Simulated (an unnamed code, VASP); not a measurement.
## CuCS3 in two plane-wave programs

Aim: how closely do two programs agree when they are given the same cell, functional and k mesh? Of the first pair: The structure shown is the start of the unnamed-code relaxation below; VASP solves that cell, so the two are compared at the walk's first step.

Program: the unnamed code. Level of theory: plane waves, with VASP 6.6.1 beside it; PBE. Results are calculated unless marked as measured.

### Step 1. The starting structure

The cell holds 5 atoms: 1 Cu, 3 S and 1 C. Its edges and angles: a = 6.137 Å, b = 5.488 Å, c = 25.305 Å, α = 90.0°, β = 90.0°, γ = 67.9°. Vacuum lies along c. The height across the vacuum is the one that the program set for its solve, not the one typed.

### Step 2. The unnamed code: relaxation, PBE

The unnamed code runs on its default PAW (the set named soft_2) files.

The two programs are compared at the cell with which this relaxation starts, whose forces are those of its first step.

Contents of input.yaml:

```yaml
crystal:
  lattice:
    - [6.13744796, 0.0, 0.0]
    - [2.06109311, 5.08657049, 0.0]
    - [0.0, 0.0, 16.59737541]
  atoms:
    - { symbol: Cu, position: [0.0, 0.0, 0.50391857] }
    - { symbol: S, position: [0.40718364, 0.85353612, 0.47733646] }
    - { symbol: S, position: [0.61072737, 0.3185581, 0.52266354] }
    - { symbol: S, position: [0.90251407, 0.59263507, 0.49407692] }
    - { symbol: C, position: [0.63347712, 0.59685545, 0.49864812] }
  periodic: [true, true, false]
kpoints:
  mp_grid: { grid: [5, 5, 1] }
scf:
  occupations: { method: fermi_dirac, width: 0.05 }
hamiltonian:
  xc: pbe
  pseudopotentials: { kind: paw }
output:
  forces: true
  stress: true
relax:
  f_tol: 0.02
  max_steps: 50
  cell: {}
```

Run with:

```sh
$ dft run input.yaml --threads 4 --pin off --max-ram 8192MiB --backend cpu --events-out ev --progress --plain --runs-dir out
```

Numbers of over 12 decimals in the logs are rounded to 6 here.

Output:

```text
Warning: crystal.periodic: the lattice vector that does not repeat stood 0.000° off the slab's normal, 16.597 Å along it as the deck builds it. The run solves the slab on a vector along the normal, 25.305 Å long, with every atom where it was (on the deck's vector they left 15.85 Å outside them, and the widest stretch free of ions among them is 0.31 Å). A fractional position that the run reports is one of the run's ce [...]
crystal.periodic: the lattice vector that does not repeat stood 0.000° off the slab's normal, 16.597 Å along it as the deck builds it. The run solves the slab on a vector along the normal, 25.305 Å long, with every atom where it was (on the deck's vector they left 15.85 Å outside them, and the widest stretch free of ions among them is 0.31 Å). A fractional position that the run reports is one of the run's cell, which [...]
Engine: dft, x86_64-unknown-linux-gnu
Pseudopotentials: kind: paw
Pseudopotential: Cu, paw, valence charge 19, recommended cutoff 420 eV (normal), Cu.paw
Pseudopotential: S, paw, valence charge 6, recommended cutoff 420 eV (normal), S.paw
Pseudopotential: C, paw, valence charge 4, recommended cutoff 420 eV (normal), C.paw
Functional definition: PBE
  parameter kappa = 0.804
  parameter beta = 0.066725
  exchange = pbe_x(kappa = kappa, mu = beta*pi^2/3)
  correlation = pbe_c(beta = beta)
Crystal: 5 atoms, lattice volume = 789.974 Å³
Basis set: ecut = 420 eV, 15419 PW (Γ), exchange–correlation on 90×80×360 points (8 copies of the dense FFT grid, shifted against one another)
Bands: 26, of which v1, the nominal top of the filled ones, is band 21 counted from 1 (20 counted from 0)
Symmetry: 1 space group operations
Space group: P1 (ITA 1), of the structure as read, at distance tolerance 9.2e-5 Å
k-points: 13 of 25 (time reversal used)
Non-local potential: Cu, projectors of the file, l = 0: 3, l = 1: 2, l = 2: 3, l = 3: 1
Non-local potential: S, projectors of the file, l = 0: 2, l = 1: 2, l = 2: 2
Non-local potential: C, projectors of the file, l = 0: 2, l = 1: 2, l = 2: 1
PAW form: soft (Blöchl's): semilocal exchange-correlation on the pseudo side does not see the compensation charge
PAW one-centre angular grid: Cu, 590 points (default); XC on 64 Gauss nodes
PAW one-centre angular grid: S, 110 points (default); XC on 64 Gauss nodes
PAW one-centre angular grid: C, 110 points (default); XC on 64 Gauss nodes
Initial density: superposition of atomic densities (neutral atoms: chi_scale 0, normalization atom), corrected by the library's trained network
Initial wavefunctions: pseudopotential atomic-orbital guess
[...]
SCF iter   4: F=—  HF=-9581.127419 eV  |F-HF|=—  |Δ(HF+E_count)|=   4.78e-5  Δρ=1.18e-4  dr2=6.39e-5  ethr=3.64e-8  ⟨swp⟩=2.1  Hψ=616  notcnv=0
SCF iter   5: F=—  HF=-9581.127414 eV  |F-HF|=—  |Δ(HF+E_count)|=   4.91e-6  Δρ=2.31e-5  dr2=4.24e-6  ethr=3.64e-8  ⟨swp⟩=3.1  Hψ=694  notcnv=0
SCF iter   6: F=—  HF=-9581.127426 eV  |F-HF|=—  |Δ(HF+E_count)|=   1.13e-5  Δρ=4.41e-6  dr2=1.01e-7  ethr=1.03e-8  ⟨swp⟩=2.5  Hψ=650  notcnv=0
SCF iter   7: F=—  HF=-9581.127463 eV  |F-HF|=—  |Δ(HF+E_count)|=   3.77e-5  Δρ=1.10e-6  dr2=7.44e-9  ethr=2.46e-10  ⟨swp⟩=3.0  Hψ=704  notcnv=0
SCF iter   8: F=—  HF=-9581.127464 eV  |F-HF|=—  |Δ(HF+E_count)|=   7.13e-7  Δρ=3.98e-7  dr2=1.67e-9  ethr=1.81e-11  ⟨swp⟩=2.8  Hψ=639  notcnv=0
SCF iter   9: F=—  HF=-9581.127464 eV  |F-HF|=—  |Δ(HF+E_count)|=   6.81e-8  Δρ=1.67e-7  dr2=3.44e-10  ethr=4.08e-12  ⟨swp⟩=2.7  Hψ=592  notcnv=0
SCF iter  10: F=-9581.127464 eV  HF=-9581.127464 eV  |F-HF|=1.12e-8  |Δ(HF+E_count)|=   4.21e-9  Δρ=5.91e-8  dr2=3.22e-11  ethr=1.00e-12  ⟨swp⟩=4.9  Hψ=1737  notcnv=0
SCF 17 converged in 10 iterations: F = -9581.127464 eV  dr2 = 3.22e-11
relax step  17: F+E_penalty+E_count = -9581.12746407 eV  Δ(F+E_penalty+E_count) = +5.157e-3 eV  max|allowed force component| = 1.227e-2 eV/Å  Δτ_max = 0.0000 Å  P = -0.028 N/m  Ω = 643.605 Å³  fix = [c, alpha, beta]  reactions: c +0.000 N/m; alpha +0.000, beta -0.000 N/m/rad  stress off target by 6.42e-2 N/m on what of the cell is left free  SCF on the basis re-selected at this cell (its energy is not comparable with the rows above)  (10 SCF iters)
[...]
relax step  18: F+E_penalty+E_count = -9581.12760232 eV  Δ(F+E_penalty+E_count) = -1.383e-4 eV  max|allowed force component| = 1.945e-2 eV/Å  Δτ_max = 0.0070 Å  P = +0.025 N/m  Ω = 641.743 Å³  energy of the carried Pulay correction = +1.307e-4 eV  fix = [c, alpha, beta]  reactions: c -0.000 N/m; alpha -0.000, beta -0.000 N/m/rad  (8 SCF iters, dr2 threshold 8.92e-9 eV, accepted)
[...]
relax step  19: F+E_penalty+E_count = -9581.12747961 eV  Δ(F+E_penalty+E_count) = +1.227e-4 eV  max|allowed force component| = 1.946e-2 eV/Å  Δτ_max = 0.0000 Å  P = +0.025 N/m  Ω = 641.743 Å³  fix = [c, alpha, beta]  reactions: c -0.000 N/m; alpha -0.000, beta -0.000 N/m/rad  stress off target by 3.61e-2 N/m on what of the cell is left free  SCF on the basis re-selected at this cell (its energy is not comparable with the rows above)  (7 SCF iters)
basis re-selected at this cell: Δ(F+E_penalty+E_count) = +1.227e-4 eV, ΔP = -0.000 N/m vs the last step (what re-selecting the basis moved, of the pressure what is left beyond the Pulay correction that the steps carried, after the strain that the cell walked since its last selection, with what the two solves' SCF thresholds leave and, on support functions, any second-order correction that the steps lacked; it is no m [...]
SCF converged after 7 iterations
Free energy (F): -9581.127480 eV
Harris-Foulkes:  -9581.127480 eV  (|F-HF|=1.73e-8)
Internal energy: -9581.114012 eV  (E = F + TS)
E sigma→0 (E₀):  -9581.120746 eV
Entropy (-TS):   -0.013468 eV (-2.694 meV/atom)
Fermi energy:    -5.410296 eV
--- Per-component energies (eV) ---
  E_band       = -1042.310251
  E_kinetic    = 704.851637
  E_local      = -40136.713116  (includes V_loc(G=0)·N_el)
  E_nonlocal   = 505.352445
  E_hartree    = 19396.004949
  E_xc         = -424.880534
  E_vxc        = -431.757716  (∫ρ·V_xc dr)
  E_paw        = -3564.387435  (= ΣΔE_a)
  E_vpaw       = -476.053868  (= ΣTr[D̂ρ^β])
  E_aug_tail   = 0.000286  (compensation charges beyond the density's cutoff)
  E_ewald      = 13938.657755
  E_smearing   = -0.013468  (= −TS)
  E_closure    = 0.000000  (closes the sum)
  Σ components = -9581.127480   (vs F -9581.127480, Δ=0.00e0)
--- Forces (eV/Å), atoms counted from 1 ---
  atom   1  Cu    -0.00625983    -0.00384673     0.01607699
  atom   2  S      0.00242368     0.00375824    -0.01405515
  atom   3  S      0.01268603    -0.00399795    -0.00408724
  atom   4  S      0.00863034    -0.01245085    -0.01739264
  atom   5  C     -0.01748031     0.01653707     0.01945839
  max |Σ_I F_I| component: 3.64e-7 eV/Å
--- 2D stress c σ (N/m, compression-positive) ---
        0.022221       0.011034       0.000000
        0.011034       0.027388       0.000000
        0.000000       0.000000       0.000000
  P = ½ c Tr σ = 0.0248 N/m
--- Relaxed structure (17 steps of the walk, 16 accepted, 2 SCFs on fresh bases) ---
  F+E_penalty+E_count = -9581.12747961 eV   max|allowed force component| = 1.946e-2 eV/Å   (the final SCF, on the basis selected at the relaxed cell)
  cell:  # Å, volume = 641.7429 Å³
    - [5.628627, 0.023181, 0]
    - [1.909431, 4.513527, 0]
    - [0, 0, 25.304621]
  atoms:
    - { symbol: Cu, position: [-0.00627743, 0.00604626, 0.331302] }
    - { symbol: S, position: [0.388484, 0.893366, 0.299665] }
    - { symbol: S, position: [0.597546, 0.306241, 0.358843] }
    - { symbol: S, position: [0.947307, 0.557538, 0.320443] }
    - { symbol: C, position: [0.626842, 0.598393, 0.327302] }
```

Run time: 2.1 min. Hardware: 4 threads of Intel Xeon Platinum 8259CL at 2.50GHz (Skylake/Cascade Lake), shared host; peak memory 1.2 GiB.

### Step 3. VASP: single point, PBE, start cell, pair 1

The same cell, functional, mesh and smearing now go to VASP, with its own data sets.

Lines of VASP's logs that name or quote its potential files are left out.

Contents of INCAR:

```
SYSTEM = CuCS3
PREC = Accurate
ENCUT = 520
EDIFF = 1E-06
NELM = 120
ISMEAR = -1
SIGMA = 0.05
LREAL = .FALSE.
ALGO = Normal
GGA = PE
NBANDS = 22
LASPH = .TRUE.
LORBIT = 11
LWAVE = .FALSE.
LCHARG = .FALSE.
ISIF = 2
LDIPOL = .TRUE.
IDIPOL = 3
DIPOL = 0.5 0.5 0.328
LVHAR = .TRUE.
GGA_COMPAT = .FALSE.
NELMDL = -8
KPAR = 2
```

Contents of POSCAR:

```
CuCS3
1.0
    6.1374480000      0.0000000000      0.0000000000
    2.0610930000      5.0865700000      0.0000000000
    0.0000000000      0.0000000000     25.3046210000
Cu S C
1 3 1
Direct
    0.0000000000      0.0000000000      0.3305216861
    0.4071836311      0.8535362730      0.3130863726
    0.6107273186      0.3185580853      0.3428165551
    0.9025140273      0.5926351156      0.3240665015
    0.6334772076      0.5968554448      0.3270647681
```

Contents of KPOINTS:

```
Automatic mesh
0
Gamma
5 5 1
0 0 0
```

Potentials, in the order of the species: Cu, S and C (PBE family, release 64).

Run with:

```sh
$ mpirun -np 2 vasp_std
```

Output:

```text
[banner, memory and clock lines left out]
running    2 mpi-ranks, on    1 nodes
 distrk:  each k-point on    1 cores,    2 groups
 distr:  one band on    1 cores,    1 groups

 POSCAR found type information on POSCAR CuS C
 POSCAR found :  3 types and       5 ions
 LDA part: xc-table for (Slater+PW92), standard interpolation
 POSCAR, INCAR and KPOINTS ok, starting setup
 FFT: planning ... GRIDC
 FFT: planning ... GRID_SOFT
 FFT: planning ... GRID
 WAVECAR not read
 entering main loop
       N       E                     dE             d eps       ncg     rms          rms(c)
DAV:   1     0.282385895459E+03    0.28239E+03   -0.89668E+03   588   0.981E+02
DAV:   2     0.405741349617E+02   -0.24181E+03   -0.22478E+03   812   0.231E+02
DAV:   3    -0.211819571548E+02   -0.61756E+02   -0.60597E+02   780   0.107E+02
DAV:   4    -0.263830418832E+02   -0.52011E+01   -0.50165E+01   858   0.471E+01
DAV:   5    -0.265352138495E+02   -0.15217E+00   -0.14905E+00   758   0.674E+00
DAV:   6    -0.265426985470E+02   -0.74847E-02   -0.74782E-02   890   0.215E+00
DAV:   7    -0.265429471024E+02   -0.24856E-03   -0.24846E-03   796   0.306E-01
DAV:   8    -0.265429545732E+02   -0.74707E-05   -0.74693E-05   928   0.577E-02    0.271E+01
DAV:   9    -0.301456875409E+02   -0.36027E+01   -0.64161E+01   812   0.176E+02    0.186E+01
DAV:  10    -0.233555163536E+02    0.67902E+01   -0.26187E+01   784   0.105E+02    0.939E+00
DAV:  11    -0.254962478806E+02   -0.21407E+01   -0.11072E+01   946   0.943E+01    0.141E+01
DAV:  12    -0.239719175446E+02    0.15243E+01   -0.16577E+01   718   0.879E+01    0.530E+00
DAV:  13    -0.235010061326E+02    0.47091E+00   -0.15426E+00   864   0.300E+01    0.285E+00
DAV:  14    -0.235222513957E+02   -0.21245E-01   -0.19143E-01   722   0.240E+00    0.281E+00
[...]
DAV:  27    -0.233638938077E+02   -0.25497E-04   -0.13615E-05   888   0.900E-02    0.750E-03
DAV:  28    -0.233639375345E+02   -0.43727E-04   -0.32674E-06   666   0.236E-02    0.325E-03
DAV:  29    -0.233639669324E+02   -0.29398E-04   -0.43960E-06   620   0.575E-02    0.119E-02
DAV:  30    -0.233639715908E+02   -0.46584E-05   -0.15659E-06   520   0.457E-02    0.683E-03
DAV:  31    -0.233639776363E+02   -0.60455E-05   -0.69956E-07   496   0.603E-03    0.514E-03
DAV:  32    -0.233639859638E+02   -0.83275E-05   -0.84479E-07   496   0.425E-02    0.284E-03
DAV:  33    -0.233639920831E+02   -0.61193E-05   -0.13443E-06   504   0.578E-03    0.289E-03
DAV:  34    -0.233639926985E+02   -0.61542E-06   -0.20805E-07   520   0.112E-02
   1 F= -.23363993E+02 E0= -.23354969E+02  d E =-.180466E-01
```

(Continued in part 2 of 2.)

[Lines on the potential files, build, host, timing and source positions are cut from VASP's logs without a mark.]

[Logs are printed without paths, hosts, clocks, repeated set-up lines and the standing remarks that a program may print on its own settings, such as how far it seeks lower states.]

[Hosts, paths, dates, database ids (printed as entryN), source tags and the programs' standing remarks are cut or masked in the printed files.]

[VASP runs that did not converge can be left out without a line of their own.]
